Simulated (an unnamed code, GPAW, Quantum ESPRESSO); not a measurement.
# Photoemission of the MXene Zr3N2 with S ends, part 6 of 8

What would XPS and angle-resolved spectra of the MXene Zr3N2 with S ends look like?

unnamed code, Quantum ESPRESSO 7.5 and GPAW 26.7.0; DFT, PBE, plane-wave PAW, default files, scalar-relativistic (the session's first sound run).

So far, work function, upper face (eV): 5.70 in steps 2, 3 and 5.

## 7. Quantum ESPRESSO: bands

Level of this step: DFT, PBE, plane waves, ultrasoft GBRV pseudopotentials, scalar-relativistic (Quantum ESPRESSO).

The bands are solved at chosen points on the fixed potential, and their plane-wave coefficients give each state's share by layer.

File bands.in:

```
&control
  calculation = 'bands'
  prefix = 'pes'
  outdir = './tmp'
  pseudo_dir = './pp'
  verbosity = 'high'
/
&system
  ibrav = 0
  nat = 7
  ntyp = 3
  ecutwfc = 40.0
  ecutrho = 200.0
  occupations = 'smearing'
  nbnd = 37
  smearing = 'fd'
  degauss = 0.00367
/
&electrons
  conv_thr = 4.2e-08
  mixing_beta = 0.3
  electron_maxstep = 120
  mixing_mode = 'local-TF'
  diago_full_acc = .true.
/
ATOMIC_SPECIES
S 32.0600 s_pbe_v1.4.uspp.F.UPF
Zr 91.2240 zr_pbe_v1.uspp.F.UPF
N 14.0070 n_pbe_v1.2.uspp.F.UPF
CELL_PARAMETERS angstrom
 3.392334084 0.000000000 0.000000000
 -1.696167042 2.937847495 -0.000000000
 0.000000000 0.000000000 22.800000000
ATOMIC_POSITIONS crystal
S 0.666666667 0.333333333 0.682395659
Zr 0.333333333 0.666666667 0.612446521
N 0.000000000 -0.000000000 0.557537846
Zr 0.666666667 0.333333333 0.500000000
N 0.333333333 0.666666667 0.442462154
Zr 0.000000000 -0.000000000 0.387553480
S 0.666666667 0.333333333 0.317604341
K_POINTS crystal
48
 0.33333333 0.33333333 0.00000000 1
 0.31666667 0.31666667 0.00000000 1
 0.30000000 0.30000000 0.00000000 1
 0.28333333 0.28333333 0.00000000 1
 0.26666667 0.26666667 0.00000000 1
 0.25000000 0.25000000 0.00000000 1
 ! [... 40 more points ...]
 0.36666667 0.26666667 0.00000000 1
 0.35000000 0.30000000 0.00000000 1
```

The run is started by

```bash
$ OMP_NUM_THREADS=1 mpirun -n 8 pw.x -nk 8 -in bands.in > bands.out
```

Log:

```text
[banner, memory and clock lines left out]
Program PWSCF v.7.5 starts

          URL

     Atomic positions and unit cell read from directory:
     ./tmp/pes.save/

     Message from routine setup:
     using ibrav=0 with symmetry is DISCOURAGED, use correct ibrav instead

     G-vector sticks info

     bravais-lattice index     =            0
     lattice parameter (alat)  =       6.4106  a.u.
     unit-cell volume          =    1533.4136 (a.u.)^3
     number of atoms/cell      =            7
     number of atomic types    =            3
     number of electrons       =        58.00
     number of Kohn-Sham states=           37
     kinetic-energy cutoff     =      40.0000  Ry
     charge density cutoff     =     200.0000  Ry
     Exchange-correlation= SLA  PW   PBE  PBE
                           (   1   4   3   4   0   0   0)

     celldm(1)=   6.410582  celldm(2)=   0.000000  celldm(3)=   0.000000
     celldm(4)=   0.000000  celldm(5)=   0.000000  celldm(6)=   0.000000

     crystal axes: (cart. coord. in units of alat)
               a(1) = (   1.000000   0.000000   0.000000 )
               a(2) = (  -0.500000   0.866025  -0.000000 )
               a(3) = (   0.000000   0.000000   6.721036 )

     reciprocal axes: (cart. coord. in units 2 pi/alat)
               b(1) = (  1.000000  0.577350 -0.000000 )
               b(2) = (  0.000000  1.154701  0.000000 )
               b(3) = ( -0.000000  0.000000  0.148787 )

     PseudoPot. # 1 for S  read from file:
     ./pp/s_pbe_v1.4.uspp.F.UPF
     Pseudo is Ultrasoft + core correction, Zval =  6.0
     Generated by new atomic code, or converted to UPF format
     Using radial grid of  907 points,  6 beta functions with:
                l(1) =   0
                l(2) =   0
                l(3) =   1
                l(4) =   1
                l(5) =   2
                l(6) =   2
     Q(r) pseudized with  8 coefficients,  rinner =    1.300   1.300   1.300
                                                       1.300   1.300

     PseudoPot. # 2 for Zr read from file:
     ./pp/zr_pbe_v1.uspp.F.UPF
     Pseudo is Ultrasoft + core correction, Zval = 12.0
     Generated by new atomic code, or converted to UPF format
     Using radial grid of  887 points,  6 beta functions with:
                l(1) =   0
                l(2) =   0
                l(3) =   1
                l(4) =   1
                l(5) =   2
                l(6) =   2
     Q(r) pseudized with  6 coefficients,  rinner =    1.200   1.200   1.200
                                                       1.200   1.200

     PseudoPot. # 3 for N  read from file:
     ./pp/n_pbe_v1.2.uspp.F.UPF
     Pseudo is Ultrasoft + core correction, Zval =  5.0
     Generated by new atomic code, or converted to UPF format
     Using radial grid of  729 points,  4 beta functions with:
                l(1) =   0
                l(2) =   0
                l(3) =   1
                l(4) =   1
     Q(r) pseudized with  8 coefficients,  rinner =    0.900   0.900   0.900

     atomic species   valence    mass     pseudopotential
     S                 6.00    32.06000     S ( 1.00)
     Zr               12.00    91.22400     Zr( 1.00)
     N                 5.00    14.00700     N ( 1.00)

     12 Sym. Ops., with inversion, found ( 6 have fractional translation)

                                    s                        frac. trans.

      isym =  1     identity

 cryst.   s( 1) = (     1          0          0      )
                  (     0          1          0      )
                  (     0          0          1      )

 cart.    s( 1) = (  1.0000000  0.0000000  0.0000000 )
                  (  0.0000000  1.0000000  0.0000000 )
                  (  0.0000000  0.0000000  1.0000000 )

      isym =  2     180 deg rotation - cart. axis [1,0,0]

 cryst.   s( 2) = (     1          0          0      )    f =( -0.3333333 )
                  (    -1         -1          0      )       (  0.3333333 )
                  (     0          0         -1      )       (  0.0000000 )

 cart.    s( 2) = (  1.0000000  0.0000000  0.0000000 )    f =( -0.5000000 )
                  (  0.0000000 -1.0000000  0.0000000 )       (  0.2886751 )
                  (  0.0000000  0.0000000 -1.0000000 )       (  0.0000000 )

      isym =  3     120 deg rotation - cryst. axis [0,0,1]

 cryst.   s( 3) = (     0          1          0      )
                  (    -1         -1          0      )
                  (     0          0          1      )

 cart.    s( 3) = ( -0.5000000 -0.8660254  0.0000000 )
                  (  0.8660254 -0.5000000  0.0000000 )
                  (  0.0000000  0.0000000  1.0000000 )

      isym =  4     120 deg rotation - cryst. axis [0,0,-1]

 cryst.   s( 4) = (    -1         -1          0      )
                  (     1          0          0      )
                  (     0          0          1      )

 cart.    s( 4) = ( -0.5000000  0.8660254  0.0000000 )
                  ( -0.8660254 -0.5000000  0.0000000 )
                  (  0.0000000  0.0000000  1.0000000 )

      isym =  5     180 deg rotation - cryst. axis [0,1,0]

 cryst.   s( 5) = (    -1         -1          0      )    f =( -0.3333333 )
                  (     0          1          0      )       (  0.3333333 )
                  (     0          0         -1      )       (  0.0000000 )

 cart.    s( 5) = ( -0.5000000 -0.8660254  0.0000000 )    f =( -0.5000000 )
                  ( -0.8660254  0.5000000  0.0000000 )       (  0.2886751 )
                  (  0.0000000  0.0000000 -1.0000000 )       (  0.0000000 )

      isym =  6     180 deg rotation - cryst. axis [1,1,0]

 cryst.   s( 6) = (     0          1          0      )    f =( -0.3333333 )
                  (     1          0          0      )       (  0.3333333 )
                  (     0          0         -1      )       (  0.0000000 )

 cart.    s( 6) = ( -0.5000000  0.8660254  0.0000000 )    f =( -0.5000000 )
                  (  0.8660254  0.5000000  0.0000000 )       (  0.2886751 )
                  (  0.0000000  0.0000000 -1.0000000 )       (  0.0000000 )

      isym =  7     inversion

 cryst.   s( 7) = (    -1          0          0      )    f =( -0.3333333 )
                  (     0         -1          0      )       (  0.3333333 )
                  (     0          0         -1      )       (  0.0000000 )

 cart.    s( 7) = ( -1.0000000  0.0000000  0.0000000 )    f =( -0.5000000 )
                  (  0.0000000 -1.0000000  0.0000000 )       (  0.2886751 )
                  (  0.0000000  0.0000000 -1.0000000 )       (  0.0000000 )

      isym =  8     inv. 180 deg rotation - cart. axis [1,0,0]

 cryst.   s( 8) = (    -1          0          0      )
                  (     1          1          0      )
[...]
k(    8) = (   0.2166667   0.3752777   0.0000000), wk =   0.0416667
        k(    9) = (   0.2000000   0.3464102   0.0000000), wk =   0.0416667
        k(   10) = (   0.1833333   0.3175426   0.0000000), wk =   0.0416667
        k(   11) = (   0.1666667   0.2886751   0.0000000), wk =   0.0416667
        k(   12) = (   0.1500000   0.2598076   0.0000000), wk =   0.0416667
        k(   13) = (   0.1333333   0.2309401   0.0000000), wk =   0.0416667
        k(   14) = (   0.1166667   0.2020726   0.0000000), wk =   0.0416667
        k(   15) = (   0.1000000   0.1732051   0.0000000), wk =   0.0416667
        k(   16) = (   0.0833333   0.1443376   0.0000000), wk =   0.0416667
[...]
cryst. coord.
[...]
k(   41) = (   0.4666667   0.0666667   0.0000000), wk =   0.0416667
        k(   42) = (   0.4500000   0.1000000   0.0000000), wk =   0.0416667
        k(   43) = (   0.4333333   0.1333333   0.0000000), wk =   0.0416667
        k(   44) = (   0.4166667   0.1666667   0.0000000), wk =   0.0416667
        k(   45) = (   0.4000000   0.2000000   0.0000000), wk =   0.0416667
        k(   46) = (   0.3833333   0.2333333   0.0000000), wk =   0.0416667
        k(   47) = (   0.3666667   0.2666667   0.0000000), wk =   0.0416667
        k(   48) = (   0.3500000   0.3000000   0.0000000), wk =   0.0416667

     Dense  grid:    73207 G-vectors     FFT dimensions: (  30,  30, 200)

     Smooth grid:    52331 G-vectors     FFT dimensions: (  27,  27, 180)

     The potential is recalculated from file :
     ./tmp/pes.save/charge-density

     negative rho (up, down):  1.858E-01 0.000E+00
     Starting wfcs are   55 randomized atomic wfcs

     Band Structure Calculation
     Davidson diagonalization with overlap

     Computing kpt #:     1  of     6 on this pool

     Computing kpt #:     2  of     6 on this pool

     Computing kpt #:     3  of     6 on this pool

     Computing kpt #:     4  of     6 on this pool

     Computing kpt #:     5  of     6 on this pool

     Computing kpt #:     6  of     6 on this pool

     ethr =  7.24E-11,  avg # of iterations = 56.5

     End of band structure calculation

          k = 0.3333 0.5774 0.0000 (  6534 PWs)   bands (ev):

   -46.2384 -45.9876 -45.9876 -24.6005 -24.6005 -24.5391 -24.2712 -24.2532
   -24.2532 -24.0943 -24.0243 -24.0243 -11.3482 -11.3482  -8.5987  -8.5977
    -2.4866  -2.0843  -2.0843  -1.2910  -1.2257  -1.2257  -0.8304  -0.8304
     0.2577   0.2577   0.4581   0.4891   4.1026   4.1582   4.1582   5.2821
     5.7977   5.7977   6.7946   7.0056   7.0056

          k = 0.3167 0.5485 0.0000 (  6538 PWs)   bands (ev):

   -46.2387 -45.9878 -45.9878 -24.6269 -24.5751 -24.5374 -24.2915 -24.2463
   -24.2327 -24.0972 -24.0241 -24.0221 -11.3819 -11.3174  -8.6024  -8.6017
    -2.5296  -2.0797  -2.0459  -1.3190  -1.2192  -1.2145  -0.8438  -0.7992
     0.2359   0.2620   0.4814   0.5138   3.9372   3.9697   4.5262   5.2318
     5.6495   6.0050   6.7559   6.9287   7.1116

          k = 0.3000 0.5196 0.0000 (  6540 PWs)   bands (ev):

   -46.2396 -45.9886 -45.9884 -24.6474 -24.5674 -24.5210 -24.3136 -24.2322
   -24.2041 -24.1051 -24.0210 -24.0182 -11.4110 -11.2966  -8.6151  -8.6150
    -2.6092  -2.0790  -1.9607  -1.3715  -1.2250  -1.1826  -0.8324  -0.7666
     0.2169   0.2594   0.5341   0.5736   3.7737   3.7916   4.9045   5.1414
     5.5073   6.2559   6.6934   6.8434   7.2328

          k = 0.2833 0.4907 0.0000 (  6510 PWs)   bands (ev):

   -46.2411 -45.9899 -45.9895 -24.6609 -24.5727 -24.4933 -24.3295 -24.2130
   -24.1749 -24.1152 -24.0213 -24.0088 -11.4339 -11.2870  -8.6395  -8.6385
    -2.6783  -2.0801  -1.8698  -1.4189  -1.2462  -1.1470  -0.8017  -0.7437
     0.2227   0.2606   0.6036   0.6492   3.6283   3.6299   5.0505   5.2357
     5.3941   6.4834   6.6343   6.7637   7.3371

          k = 0.2667 0.4619 0.0000 (  6528 PWs)   bands (ev):

[...]
5.5963   6.5671   6.5835   6.7810   7.3117

          k = 0.2500 0.4330 0.0000 (  6526 PWs)   bands (ev):

[...]
5.8333   6.4950   6.5388   6.8823   7.1951

          k = 0.2333 0.4041 0.0000 (  6536 PWs)   bands (ev):

[...]
5.9820   6.4021   6.4938   6.9142   7.0737

          k = 0.2167 0.3753 0.0000 (  6565 PWs)   bands (ev):

[...]
6.0258   6.3099   6.4414   6.8551   6.9561

          k = 0.2000 0.3464 0.0000 (  6547 PWs)   bands (ev):

[...]
5.9640   6.2209   6.3773   6.7249   6.8477

          k = 0.1833 0.3175 0.0000 (  6549 PWs)   bands (ev):

[...]
5.8124   6.1336   6.3015   6.5538   6.7470

          k = 0.1667 0.2887 0.0000 (  6573 PWs)   bands (ev):

[...]
5.6000   6.0439   6.2150   6.3612   6.6481

          k = 0.1500 0.2598 0.0000 (  6595 PWs)   bands (ev):

[...]
5.3575   5.9450   6.1169   6.1597   6.5525

          k = 0.1333 0.2309 0.0000 (  6579 PWs)   bands (ev):

[...]
5.1104   5.8195   5.9721   6.0093   6.4659

          k = 0.1167 0.2021 0.0000 (  6581 PWs)   bands (ev):

[...]
4.8823   5.6391   5.8344   5.9049   6.3602

          k = 0.1000 0.1732 0.0000 (  6595 PWs)   bands (ev):

[...]
4.7094   5.4221   5.7406   5.8183   6.2010

          k = 0.0833 0.1443 0.0000 (  6593 PWs)   bands (ev):

[...]
4.6154   5.1921   5.6856   5.7422   6.0608

[...]
k = 0.4667 0.3464 0.0000 (  6516 PWs)   bands (ev):

[...]
5.7885   6.6192   6.7253   6.9988   7.4044

          k = 0.4500 0.3753 0.0000 (  6518 PWs)   bands (ev):

[...]
5.6736   6.5277   6.6691   7.0974   7.3315

          k = 0.4333 0.4041 0.0000 (  6514 PWs)   bands (ev):

[...]
5.8164   6.4090   6.5938   7.2030   7.2430

          k = 0.4167 0.4330 0.0000 (  6498 PWs)   bands (ev):

[...]
5.9983   6.2664   6.4977   7.1610   7.2747

          k = 0.4000 0.4619 0.0000 (  6510 PWs)   bands (ev):

[...]
6.1117   6.1947   6.3802   7.1025   7.2682

          k = 0.3833 0.4907 0.0000 (  6520 PWs)   bands (ev):

[...]
5.9590   6.2449   6.3916   7.0663   7.2150

          k = 0.3667 0.5196 0.0000 (  6540 PWs)   bands (ev):

   -46.2393 -45.9884 -45.9882 -24.6603 -24.5456 -24.5353 -24.3150 -24.2432
   -24.1936 -24.1003 -24.0317 -24.0107 -11.4336 -11.2748  -8.6089  -8.6087
    -2.6555  -2.1150  -1.9007  -1.3427  -1.2588  -1.1910  -0.8530  -0.7249
     0.2219   0.2225   0.5567   0.5903   3.4057   4.5120   4.5355   5.0248
     5.8244   6.0991   6.5741   7.0321   7.1464

          k = 0.3500 0.5485 0.0000 (  6538 PWs)   bands (ev):

   -46.2387 -45.9878 -45.9878 -24.6304 -24.5693 -24.5404 -24.2910 -24.2518
   -24.2280 -24.0964 -24.0277 -24.0190 -11.3876 -11.3118  -8.6016  -8.6009
    -2.5375  -2.0955  -2.0252  -1.3099  -1.2400  -1.2046  -0.8503  -0.7899
     0.2401   0.2517   0.4862   0.5161   3.7621   4.3224   4.3474   5.2009
     5.7410   5.9486   6.7264   6.9919   7.0762

     XML data file, pseudopotentials, collected wavefunctions

```

A(k,E), total over k along the path and E. Zero: Fermi level.

Ten even steps from '_' (0.07 eV⁻¹) to '@' (5.08 eV⁻¹), each cell a mean:
```
++--::::::--==++##****++++++****++##%%++==++**++****--::--++
--++++--....::----==------------**==::--**==::::::--++--::--
..--::==++++====++++++==--==++++::::====..__________..++==..
++..______..::--==++++**####++==++++::______________..::==**
==++::..________....--------==++++--::..__________::..__..--
__..--++==--------==++******==..____..::::::::::::..____::__
______..::--------::::::--::::::..____________________::____
__________________..::==**++::::--::..____________..::______
______________..--++@@%%**%%@@##========--::::::::::________
________..::++**##**==::--::--++####****####%%##**--..______
....::++**++++**==::::--::--::::--====--==========++++--....
%%%%##****++--..::==++::..::====::..::--::::....::--==**%%%%
++====--::..::====::....::....::====::..::----------==++++++
::::----==++++==........::......::==++++++++============--::
%%%%####****++++++++==++++++++==++++********######**++**##%%
%%####%%##**++====++++--::--==++------==++******##%%@@@@%%%%
++++++++++++++========**##**====++******++========----==++++
++==--::--==++==----::::....::--------::::::--------::::--++
..::::::::....::--::..______..::--::::::::..________..::::..
__________________..::::::::::..________..::::::::::::______
____________________________________________________________
____________________________________________________________
```
Columns: k along the path (Å⁻¹) from 0 to 2.92; rows upwards: E (eV) from -7.7 to 2.65.

Peaks of A(k,E) at the labelled points: for each region the eleven nearest the zero at most, each over 6 % of that point's highest, and the highest may be left out; weight and spread sum the levels within three half widths or 0.3 eV, so near peaks share levels. Peaks of the spectral function, the first 40 of 88 rows:

```
point  weight on  E (eV)  A (1/eV)  weight near the peak  rms spread of levels (eV)
    K      total   -5.74     2.815                     3                       0.19
    K      total   -5.36      4.79                     3                       0.19
    K      total    -4.5     6.844                     5                      0.206
    K      total    -4.1     5.214                     4                      0.198
    K      total   -2.98      5.94                     4                      0.109
    K      total   -2.82     5.863                     4                      0.109
    K      total    0.88      6.29                     3                      0.026
    K      total    2.02     2.633                     1                          0
    K      total    2.54      4.57                     2                          0
    K        top   -5.74     0.239                 0.246                      0.182
    K        top   -5.34     0.466                 0.246                      0.182
    K        top   -4.48     1.326                 1.334                      0.198
    K        top    -4.1     1.948                 1.247                      0.187
    K        top   -2.98     2.697                 1.866                      0.109
    K        top   -2.82     2.743                 1.866                      0.109
    K        top    0.88     1.049                  0.49                      0.026
    K        top    2.02      0.92                 0.355                          0
    K        top    2.54      1.73                  0.77                          0
    K     middle   -5.74     2.336                 2.507                      0.191
    K     middle   -5.36      3.86                 2.507                      0.191
    K     middle   -4.52     4.239                 2.331                      0.155
    K     middle      -3     0.554                 0.268                      0.094
    K     middle    0.88     4.192                 2.021                      0.026
    K     middle    2.02     0.794                  0.29                          0
    K     middle    2.54     1.111                 0.459                          0
    Γ      total   -5.16     5.389                     3                      0.078
    Γ      total   -4.06     4.472                     2                          0
    Γ      total   -3.06     2.381                     1                          0
    Γ      total    -2.1      2.53                     1                          0
    Γ      total   -1.42     4.799                     2                          0
    Γ      total    -0.9      4.83                     2                          0
    Γ      total   -0.08     4.737                     2                          0
    Γ      total    0.42     2.875                     1                          0
    Γ      total    1.18     6.053                     3                      0.051
    Γ      total       2     2.634                     1                          0
    Γ      total     2.6     4.477                     2                          0
    Γ        top   -5.04     0.913                 0.498                      0.078
    Γ        top   -4.06     0.762                 0.331                          0
    Γ        top   -3.06      0.92                 0.403                          0
    Γ        top    -2.1     0.838                 0.324                          0
```

Levels are drawn here with a half width of 0.15 eV, so heights of A(k,E) don't compare between steps with other widths.

(Part 6 of 8 ends here.)

[Logs are printed without paths, hosts, clocks, repeated set-up lines and the standing remarks that a program may print on its own settings, such as how far it seeks lower states.]

[Hosts, paths, dates, database ids (printed as entryN), source tags and the programs' standing remarks are cut or masked in the printed files.]

[Maps of the electrostatic potential energy from the unnamed code leave out the sawtooth potential of an applied field or a dipole correction, so their vacuum need not be flat; work functions include it.]
